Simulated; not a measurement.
# Stack of 1T-CrSSe under Nb2NCl2 MXene, shifted by a third of the diagonal in a perpendicular field

Aim: how the stack of 1T-CrSSe under Nb2NCl2 MXene, shifted by a third of the diagonal screens a field along its normal, and what the field does to its bands. A positive field points along +c.

Program: an electronic-structure code. Level of theory: plane-wave DFT, PBE-D3(BJ), built-in PAW, in the first sound run; inputs show where later runs differ. Results are calculated unless marked as measured.

**1. Set-up**

The cell holds 8 atoms: 1 Se, 1 Cr, 1 S, 2 Cl, 2 Nb and 1 N. Cell: a = 3.102 Å, b = 3.102 Å, c = 55.232 Å, α = 90.0°, β = 90.0°, γ = 120.0°. Regions: layer 1: 1T-CrSSe, 3 atoms (1 Se, 1 Cr and 1 S); layer 2: Nb2NCl2 MXene, 5 atoms (2 Cl, 2 Nb and 1 N). Vacuum lies along c.

**2. Relaxing the slab**

The starting cell is a guess, so the in-plane lattice and the atoms are relaxed first, with the slab cut off from its images along the normal.

input.yaml reads:

```yaml
crystal:
  lattice:
    - [3.102038, 0.0, 0.0]
    - [-1.551019, 2.6864437115, 0.0]
    - [0.0, 0.0, 55.2324613976]
  atoms:
    - { symbol: Se, position: [0.6666666667, 0.3333333333, 0.3901691044] }
    - { symbol: Cr, position: [0.0, 0.0, 0.4207377524], spin: 3.0 }
    - { symbol: S, position: [0.3333333333, 0.6666666667, 0.4471729255] }
    - { symbol: Cl, position: [0.6666666667, 0.3333333333, 0.5023940749] }
    - { symbol: Nb, position: [0.0, 0.0, 0.5341159759], spin: 1.0 }
    - { symbol: "N", position: [0.3333333333, 0.6666666667, 0.5561124852] }
    - { symbol: Nb, position: [0.6666666667, 0.3333333333, 0.5781089946], spin: 1.0 }
    - { symbol: Cl, position: [0.0, 0.0, 0.6098308956] }
  periodic: [true, true, false]
magnetization:
  spin_polarized: true
kpoints:
  mp_grid: { grid: [12, 12, 1] }
hamiltonian:
  xc: pbe
  dispersion: d3bj
scf:
  occupations: { method: fermi_dirac, width: 0.05 }
  convergence: { dr2_threshold: 1.0e-09 }
relax:
  f_tol: 0.004
  max_steps: 90
  cell: {}
output:
  write_potential: true
  write_density: true
  volumetric_format: npy
```

On the command line:

```console
$ dft run input.yaml --threads 4 --pin off --max-ram 12288MiB --backend cpu --events-out ev --progress --plain --runs-dir out
```

Numbers of over 12 decimals in the logs are rounded to 6 here.

Log:

```text
Warning: relax.cell: scf.convergence.dr2_threshold = 1e-9 eV is looser than the 1.63316684966e-10 eV advised for a relaxation that steers and ends on the stress (1e-10 eV for each atom of the cell: 8, times the square of relax.cell.stress_2d_tol = 0.05 N/m over 22.1 Å (the atoms' height at the walk's start and 5 Å past either face), 2.259e-2 GPa, over a crystal's default 0.05). What an SCF threshold leaves in a stress goes as its square root, and in the free energy as the threshold itself, and one threshold admits the most on a small cell: [figures from the program's tests cut] Set scf.convergence.dr2_threshold to 1.63316684966e-10 eV or tighter. [rest of the remark cut]
Engine: dft, aarch64-unknown-linux-gnu
Pseudopotentials: kind: paw
Pseudopotential: Se, paw, valence charge 16, recommended cutoff 420 eV (normal), Se.paw
Pseudopotential: Cr, paw, valence charge 14, recommended cutoff 420 eV (normal), Cr.paw
Pseudopotential: S, paw, valence charge 6, recommended cutoff 420 eV (normal), S.paw
Pseudopotential: Cl, paw, valence charge 7, recommended cutoff 420 eV (normal), Cl.paw
Pseudopotential: Nb, paw, valence charge 13, recommended cutoff 420 eV (normal), Nb.paw
Pseudopotential: N, paw, valence charge 5, recommended cutoff 420 eV (normal), N.paw
Functional definition: PBE
  parameter kappa = 0.804
  parameter beta = 0.066725
  exchange = pbe_x(kappa = kappa, mu = beta*pi^2/3)
  correlation = pbe_c(beta = beta)
Crystal: 8 atoms, lattice volume = 460.277 Å³
Basis set: ecut = 420 eV, 8933 PW (Γ), exchange–correlation on 48×48×750 points (8 copies of the dense FFT grid, shifted against one another)
Bands: 52, of which v1, the nominal top of the filled ones, is band 41 counted from 1 (40 counted from 0)
Symmetry: 6 space group operations
Space group: P3m1 (ITA 156), of the structure as read, at distance tolerance 7.7e-5 Å
Magnetic group: BNS 156.49 (UNI 1279), of the structure as read, at distance tolerance 7.7e-5 Å
k-points: 19 of 144 (time reversal used)
Non-local potential: Se, projectors of the file, l = 0: 2, l = 1: 2, l = 2: 3, l = 3: 1
Non-local potential: Cr, projectors of the file, l = 0: 3, l = 1: 2, l = 2: 3, l = 3: 1
Non-local potential: S, projectors of the file, l = 0: 2, l = 1: 2, l = 2: 2
Non-local potential: Cl, projectors of the file, l = 0: 2, l = 1: 2, l = 2: 2
Non-local potential: Nb, projectors of the file, l = 0: 3, l = 1: 2, l = 2: 2, l = 3: 1
Non-local potential: N, projectors of the file, l = 0: 2, l = 1: 2, l = 2: 1
PAW form: soft (Blöchl's): semilocal exchange-correlation on the pseudo side does not see the compensation charge
PAW one-centre angular grid: Se, 590 points (default); XC on 64 Gauss nodes
PAW one-centre angular grid: Cr, 590 points (default); XC on 64 Gauss nodes
PAW one-centre angular grid: S, 110 points (default); XC on 64 Gauss nodes
PAW one-centre angular grid: Cl, 110 points (default); XC on 64 Gauss nodes
PAW one-centre angular grid: Nb, 590 points (default); XC on 64 Gauss nodes
PAW one-centre angular grid: N, 110 points (default); XC on 64 Gauss nodes
Starting moments: Σ|m| = 5 μB on 3 of 8 sites
Initial wavefunctions: pseudopotential atomic-orbital guess
Functional: x = pbe(κ = 0.804, μ = 0.219515), c = pbe(β = 0.066725)
SCF iter   1: F=—  HF=-21410.374677 eV  |F-HF|=—  |Δ(HF+E_count)|=         —  Δρ=3.77e-2 (↑3.77e-2 ↓2.68e-2)  dr2=2.54e1  dr2_m=4.66e-1  M=2.968 μB ∫|m|=3.476 μB  β_m=0.30  ethr=3.10e-3  ⟨swp⟩=18.3  Hψ=14601  notcnv=0  defer=4
Mixer restart at iter 1: flushing history
preconditioner: auto → LDOS  [metal: Δε(μ)=0.061 eV  Ē_g=9.639 eV  σ=0.050 eV  W_gap=0.28  n_scr=34 (ndim 8)  ℏωp=11.9 eV  f_vac=0.713  D(μ)=5.55/eV (n_scr^D=24)]
spin=Collinear: LDOS preconditioning applied to the charge; magnetization (m = ρ↑ − ρ↓) channel mixes plain (no charge-response kernel on spin).
SCF iter   2: F=—  HF=-21407.244911 eV  |F-HF|=—  |Δ(HF+E_count)|=    3.13e0  Δρ=2.42e-2 (↑2.42e-2 ↓1.93e-2)  dr2=1.40e1  dr2_m=1.70e-1  M=2.935 μB ∫|m|=3.446 μB  β_m=0.53  ethr=3.10e-3  ⟨swp⟩=3.5  Hψ=4308  notcnv=0  defer=114
SCF iter   3: F=—  HF=-21405.051895 eV  |F-HF|=—  |Δ(HF+E_count)|=    2.19e0  Δρ=5.70e-3 (↑5.70e-3 ↓5.37e-3)  dr2=2.51e0  dr2_m=1.62e-2  M=2.675 μB ∫|m|=3.182 μB  β_m=0.60  ethr=3.10e-3  ⟨swp⟩=4.4  Hψ=4901  notcnv=0  defer=114
SCF iter   4: F=—  HF=-21405.007403 eV  |F-HF|=—  |Δ(HF+E_count)|=   4.45e-2  Δρ=1.87e-3 (↑1.86e-3 ↓1.87e-3)  dr2=2.09e-1  dr2_m=6.27e-3  M=2.450 μB ∫|m|=2.943 μB  β_m=0.57  ethr=3.10e-3  ⟨swp⟩=3.3  Hψ=3364  notcnv=0  defer=89
SCF iter   5: F=—  HF=-21405.042390 eV  |F-HF|=—  |Δ(HF+E_count)|=         —  Δρ=2.17e-3 (↑2.05e-3 ↓2.17e-3)  dr2=2.82e-2  dr2_m=1.80e-2  M=2.108 μB ∫|m|=2.536 μB  β_m=0.57  ethr=2.58e-4  ⟨swp⟩=3.6  Hψ=4256  notcnv=0  defer=90
SCF iter   6: F=—  HF=-21405.043386 eV  |F-HF|=—  |Δ(HF+E_count)|=   9.96e-4  Δρ=1.13e-3 (↑1.13e-3 ↓1.12e-3)  dr2=2.81e-3  dr2_m=5.12e-3  M=2.053 μB ∫|m|=2.461 μB  β_m=0.78  ethr=3.48e-5  ⟨swp⟩=2.6  Hψ=3462  notcnv=0  defer=90
SCF iter   7: F=—  HF=-21405.044197 eV  |F-HF|=—  |Δ(HF+E_count)|=   8.11e-4  Δρ=2.84e-4 (↑2.62e-4 ↓2.84e-4)  dr2=2.57e-4  dr2_m=2.79e-4  M=1.975 μB ∫|m|=2.367 μB  β_m=0.82  ethr=3.48e-6  ⟨swp⟩=3.6  Hψ=4648  notcnv=0  defer=90
SCF iter   8: F=—  HF=-21405.044321 eV  |F-HF|=—  |Δ(HF+E_count)|=   1.24e-4  Δρ=8.38e-5 (↑8.38e-5 ↓8.01e-5)  dr2=1.39e-4  dr2_m=2.20e-5  M=1.949 μB ∫|m|=2.345 μB  β_m=0.76  ethr=3.17e-7  ⟨swp⟩=3.7  Hψ=4629  notcnv=0  defer=89
SCF iter   9: F=—  HF=-21405.044327 eV  |F-HF|=—  |Δ(HF+E_count)|=   5.48e-6  Δρ=3.13e-5 (↑3.13e-5 ↓2.27e-5)  dr2=5.25e-6  dr2_m=2.22e-6  M=1.942 μB ∫|m|=2.346 μB  β_m=0.81  ethr=1.71e-7  ⟨swp⟩=2.8  Hψ=3684  notcnv=0  defer=89
SCF iter  10: F=—  HF=-21405.044336 eV  |F-HF|=—  |Δ(HF+E_count)|=   9.03e-6  Δρ=1.15e-5 (↑8.25e-6 ↓1.15e-5)  dr2=7.12e-7  dr2_m=3.42e-7  M=1.939 μB ∫|m|=2.348 μB  β_m=0.76  ethr=6.48e-9  ⟨swp⟩=3.5  Hψ=4784  notcnv=0  defer=89
SCF iter  11: F=—  HF=-21405.044336 eV  |F-HF|=—  |Δ(HF+E_count)|=   1.83e-7  Δρ=6.33e-6 (↑6.33e-6 ↓4.93e-6)  dr2=5.61e-8  dr2_m=1.25e-7  M=1.938 μB ∫|m|=2.349 μB  β_m=0.82  ethr=8.79e-10  ⟨swp⟩=3.2  Hψ=4350  notcnv=0  defer=89
SCF iter  12: F=—  HF=-21405.044336 eV  |F-HF|=—  |Δ(HF+E_count)|=   1.39e-7  Δρ=2.11e-6 (↑1.58e-6 ↓2.11e-6)  dr2=1.71e-8  dr2_m=1.21e-8  M=1.938 μB ∫|m|=2.349 μB  β_m=0.91  ethr=6.93e-11  ⟨swp⟩=3.7  Hψ=4772  notcnv=0  defer=89
[...]
relax step  18: F+E_penalty+E_count = -21406.03650630 eV  Δ(F+E_penalty+E_count) = -4.162e-4 eV  max|allowed force component| = 3.044e-2 eV/Å  Δτ_max = 0.0150 Å  P = +0.007 N/m  Ω = 535.450 Å³  energy of the carried Pulay correction = -3.256e-4 eV  fix = [c, alpha, beta]  reactions: c +0.000 N/m  (10 SCF iters, accepted)
relax step  19: F+E_penalty+E_count = -21406.03652763 eV  Δ(F+E_penalty+E_count) = -2.133e-5 eV  max|allowed force component| = 1.011e-2 eV/Å  Δτ_max = 0.0026 Å  P = +0.012 N/m  Ω = 535.799 Å³  energy of the carried Pulay correction = -3.729e-4 eV  fix = [c, alpha, beta]  reactions: c +0.000 N/m  (9 SCF iters, accepted)
relax step  20: F+E_penalty+E_count = -21406.03651939 eV  Δ(F+E_penalty+E_count) = +8.242e-6 eV  max|allowed force component| = 2.046e-3 eV/Å  Δτ_max = 0.0020 Å  P = +0.003 N/m  Ω = 535.942 Å³  energy of the carried Pulay correction = -3.924e-4 eV  fix = [c, alpha, beta]  reactions: c +0.000 N/m  (9 SCF iters, accepted)
iter 1 solved again at ethr=1.47e-7 eV; its pass at ethr=3.10e-3 eV (dr2=1.19e-4 eV) is discarded
SCF iter   1: F=—  HF=-21406.034486 eV  |F-HF|=—  |Δ(HF+E_count)|=         —  Δρ=3.54e-5 (↑3.54e-5 ↓3.23e-5)  dr2=6.08e-7  dr2_m=1.18e-7  M=2.192 μB ∫|m|=2.945 μB  β_m=0.65  ethr=1.47e-7  ⟨swp⟩=6.7  Hψ=23322  notcnv=0
preconditioner: auto → LDOS  [metal: Δε(μ)=0.066 eV  Ē_g=8.656 eV  σ=0.050 eV  W_gap=0.30  n_scr=28 (ndim 8)  ℏωp=11.0 eV  f_vac=0.732  D(μ)=4.53/eV (n_scr^D=20)]
spin=Collinear: LDOS preconditioning applied to the charge; magnetization (m = ρ↑ − ρ↓) channel mixes plain (no charge-response kernel on spin).
SCF iter   2: F=—  HF=-21406.036267 eV  |F-HF|=—  |Δ(HF+E_count)|=   1.78e-3  Δρ=1.24e-5 (↑1.24e-5 ↓1.13e-5)  dr2=7.30e-8  dr2_m=1.48e-8  M=2.192 μB ∫|m|=2.945 μB  β_m=0.63  ethr=7.50e-10  ⟨swp⟩=4.5  Hψ=5566  notcnv=0
SCF iter   3: F=—  HF=-21406.036890 eV  |F-HF|=—  |Δ(HF+E_count)|=   6.22e-4  Δρ=1.44e-6 (↑1.44e-6 ↓1.26e-6)  dr2=5.61e-9  dr2_m=3.98e-10  M=2.192 μB ∫|m|=2.945 μB  β_m=0.62  ethr=9.01e-11  ⟨swp⟩=4.7  Hψ=4984  notcnv=0
SCF iter   4: F=—  HF=-21406.036919 eV  |F-HF|=—  |Δ(HF+E_count)|=   2.95e-5  Δρ=1.27e-7 (↑1.27e-7 ↓1.22e-7)  dr2=8.54e-10  dr2_m=3.73e-12  M=2.192 μB ∫|m|=2.945 μB  β_m=0.66  ethr=6.93e-12  ⟨swp⟩=4.1  Hψ=4413  notcnv=0
SCF iter   5: F=—  HF=-21406.036920 eV  |F-HF|=—  |Δ(HF+E_count)|=   5.33e-7  Δρ=1.32e-7 (↑1.32e-7 ↓5.18e-8)  dr2=1.93e-9  dr2_m=1.25e-11  M=2.192 μB ∫|m|=2.945 μB  β_m=0.68  ethr=1.05e-12  ⟨swp⟩=3.6  Hψ=3865  notcnv=0
SCF iter   6: F=-21406.036920 eV  HF=-21406.036919 eV  |F-HF|=1.16e-8  |Δ(HF+E_count)|=   5.57e-9  Δρ=8.13e-8 (↑8.13e-8 ↓1.88e-8)  dr2=1.96e-10  dr2_m=6.33e-12  M=2.192 μB ∫|m|=2.945 μB  ethr=1.05e-12  ⟨swp⟩=14.9  Hψ=14281  notcnv=0
SCF 21 converged in 6 iterations: F = -21406.036920 eV  dr2 = 1.96e-10
relax step  21: F+E_penalty+E_count = -21406.03691951 eV  Δ(F+E_penalty+E_count) = -4.001e-4 eV  max|allowed force component| = 2.052e-3 eV/Å  Δτ_max = 0.0000 Å  P = +0.003 N/m  Ω = 535.942 Å³  fix = [c, alpha, beta]  reactions: c +0.000 N/m  stress off target by 3.44e-3 N/m on what of the cell is left free  SCF on the basis re-selected at this cell (its energy is not comparable with the rows above)  (6 SCF iters)
basis re-selected at this cell: Δ(F+E_penalty+E_count) = -4.001e-4 eV, ΔP = +0.000 N/m vs the last step (what re-selecting the basis moved, of the pressure what is left beyond the Pulay correction that the steps carried, after the strain that the cell walked since its last selection, with what the two solves' SCF thresholds leave and, on support functions, any second-order correction that the steps lacked; it is no m [...]
WARN: The output density's exchange-correlation potential varies sharply where the density is thin. Do not read a vacuum level from v_tot or v_xc, or from such a field of the output density. On a cell that repeats whose density bears no net charge and no dipole along the vacuum's axis use v_es (v_loc + v_h of the components); under efield.dipole_correction with no amplitude use v_es + v_field, which holds any externa [...]
SCF converged after 6 iterations
Magnetization: 2.1920 μB (41.5960 up, 39.4040 down)
Absolute magnetization: 2.9349 μB (∫|ρ↑−ρ↓|, with the PAW one-centre terms)
Spin contamination: 0.2586 ħ² per cell (⟨S²⟩ above its minimum at these occupations)
Per-site moments (μB) at R_I (Å): [(-0.164637, 1.036017), (2.216197, 0.951438), (-0.092409, 0.951438), (-0.00120824, 1.070019), (0.0037224, 0.906543), (1.7925982232725072e-5, 0.887674), (-0.004605, 0.887674), (-0.000638723, 1.088329)]
Free energy (F): -21406.036920 eV
Harris-Foulkes:  -21406.036919 eV  (|F-HF|=1.16e-8)
Internal energy: -21405.999097 eV  (E = F + TS)
E sigma→0 (E₀):  -21406.018008 eV
Entropy (-TS):   -0.037822 eV (-4.728 meV/atom)
Fermi energy:    -4.758686 eV
--- Per-component energies (eV) ---
  E_band       = -2174.662840
  E_kinetic    = 1814.836164
  E_local      = -572552.104196  (includes V_loc(G=0)·N_el)
  E_nonlocal   = -143.379974
  E_hartree    = 285036.208047
  E_xc         = -967.610459
  E_vxc        = -1111.948627  (∫ρ·V_xc dr)
  E_paw        = -11300.613890  (= ΣΔE_a)
  E_vpaw       = -254.482678  (= ΣTr[D̂ρ^β])
  E_aug_tail   = 0.000062  (compensation charges beyond the density's cutoff)
  E_ewald      = 276709.381255
  E_disp       = -2.716105  (pairwise vdW)
  E_smearing   = -0.037822  (= −TS)
  E_closure    = 0.000000  (closes the sum)
  Σ components = -21406.036920   (vs F -21406.036920, Δ=0.00e0)
--- Forces (eV/Å), atoms counted from 1 ---
  atom   1  Se     0.00000000     0.00000000    -0.00092856
  atom   2  Cr     0.00000000    -0.00000000     0.00177261
  atom   3  S      0.00000000    -0.00000000    -0.00077722
  atom   4  Cl     0.00000000     0.00000000    -0.00106767
  atom   5  Nb     0.00000000    -0.00000000     0.00205172
  atom   6  N      0.00000000    -0.00000000    -0.00058462
  atom   7  Nb     0.00000000     0.00000000    -0.00109547
  atom   8  Cl    -0.00000000     0.00000000     0.00062916
  max |Σ_I F_I| component: 4.04e-8 eV/Å
--- 2D stress c σ (N/m, compression-positive) ---
        0.003438       0.000000       0.000000
        0.000000       0.003438       0.000000
        0.000000       0.000000       0.000000
  P = ½ c Tr σ = 0.0034 N/m
--- Band table (eV; the first three rows and the last of 38) ---
  k-point 0 ↑: bands = [... 37 lower, -6.0134, -6.0134, -5.1257, -4.7999, -4.5036, -3.9592, -3.9592, -3.6951, ... 7 higher]
  k-point 1 ↑: bands = [... 37 lower, -6.1015, -6.0974, -5.2746, -4.7848, -4.4910, -4.1213, -3.9606, -3.6835, ... 7 higher]
  k-point 2 ↑: bands = [... 37 lower, -6.2705, -6.0684, -5.4769, -4.9634, -4.5199, -4.2659, -4.0419, -3.6401, ... 7 higher]
  k-point 18 ↓: bands = [... 37 lower, -6.1998, -6.1666, -5.9432, -3.0749, -2.9980, -2.9765, -2.8854, -2.7912, ... 7 higher]
  the weakly bound empty levels are not read free of the cell's end (no_gap_told)
--- Relaxed structure (19 steps of the walk, 18 accepted, 2 SCFs on fresh bases) ---
  F+E_penalty+E_count = -21406.03691951 eV   max|allowed force component| = 2.052e-3 eV/Å   (the final SCF, on the basis selected at the relaxed cell)
  cell:  # Å, volume = 535.9424 Å³
    - [3.347315, 0, 0]
    - [-1.673657, 2.898859, 0]
    - [0, 0, 55.2324613976]
  atoms:
    - { symbol: Se, position: [0.666667, 0.333333, 0.398481] }
    - { symbol: Cr, position: [3.076030399388929e-17, -9.251858538489121e-17, 0.427523] }
    - { symbol: S, position: [0.333333, 0.666667, 0.450318] }
    - { symbol: Cl, position: [0.666667, 0.333333, 0.502676] }
    - { symbol: Nb, position: [1.7124029697118874e-17, -9.251858538489039e-17, 0.534003] }
    - { symbol: N, position: [0.333333, 0.666667, 0.552949] }
    - { symbol: Nb, position: [0.666667, 0.333333, 0.570086] }
    - { symbol: Cl, position: [3.066073091694839e-18, -9.251858538489039e-17, 0.602606] }
```

Run time: 13 min. Hardware: 4 threads of Arm Neoverse V1, shared host; peak memory 1.6 GiB.

The steps of the relaxation:

```csv
step,energy less that of the first step (eV),largest force component (eV/Å),volume (Å³)
1,0.0000,0.9024,460.28
2,-0.2980,1.0447,491.38
3,-0.8293,1.8973,529.37
4,-0.8944,0.4034,556.55
5,-0.9489,0.3414,536.91
6,-0.9591,0.1200,535.79
7,-0.9614,0.0894,536.14
8,-0.9624,0.0706,534.99
9,-0.9630,0.0629,533.88
10,-0.9638,0.0500,533.32
11,-0.9636,0.1180,532.20
12,-0.9643,0.0385,533.95
13,-0.9645,0.0254,532.81
14,-0.9647,0.0070,532.84
15,-0.9647,0.0065,533.00
16,-0.9647,0.0015,532.99
17*,-0.9918,0.0022,532.99
18,-0.9922,0.0304,535.45
19,-0.9922,0.0101,535.80
20,-0.9922,0.0020,535.94
21*,-0.9926,0.0021,535.94
```

Relaxation steps marked * repeat the geometry before them on a plane-wave basis chosen anew for their cell, so energy and pressure can jump there. Relaxation step 11 was tried and not accepted.

Forces are held to the 6 operations that the run works with; a distortion that breaks them can't arise in this run.

| cell as run | before | after | change |
| --- | --- | --- | --- |
| a (Å) | 3.102 | 3.347 | +7.9 % |
| b (Å) | 3.102 | 3.347 | +7.9 % |

The atoms that moved most (Å, along periodic axes as changes of fractional coordinates times the final cell, across vacuum about the mean position):

```
atom     dx     dy      dz  length
 Se1  0.000  0.000   0.459   0.459
 Nb7  0.000  0.000  -0.443   0.443
 Cl8  0.000  0.000  -0.399   0.399
 Cr2  0.000  0.000   0.375   0.375
  N6  0.000  0.000  -0.175   0.175
  S3  0.000  0.000   0.174   0.174
 Cl4  0.000  0.000   0.016   0.016
 Nb5  0.000  0.000  -0.006   0.006
```

This step gave:

```yaml
energy_at_zero_smearing: -21406.0180 eV
total_moment: 2.192 μB
site_moments: -0.1646, 2.216, -0.09241, -0.001208, 0.003722, 1.79e-5, -0.004605, -6.39e-4 μB
```

Site moment by atom:

```csv
atom,site moment (μB)
Se1,-0.16
Cr2,2.22
S3,-0.09
Cl4,0.00
Nb5,0.00
N6,0.00
Nb7,0.00
Cl8,0.00
```

The lattice constant a goes from 3.102 to 3.347 Å.

[end of part 1 of 4]

[Logs are printed without paths, hosts, clocks, repeated set-up lines and the standing remarks that a program may print on its own settings, such as how far it seeks lower states.]

[Hosts, paths, dates, database ids (printed as entryN), source tags and the programs' standing remarks are cut or masked in the printed files.]

[Maps of the electrostatic potential energy from the program leave out the sawtooth potential of an applied field or a dipole correction, so their vacuum need not be flat; planar profiles and work functions include it.]
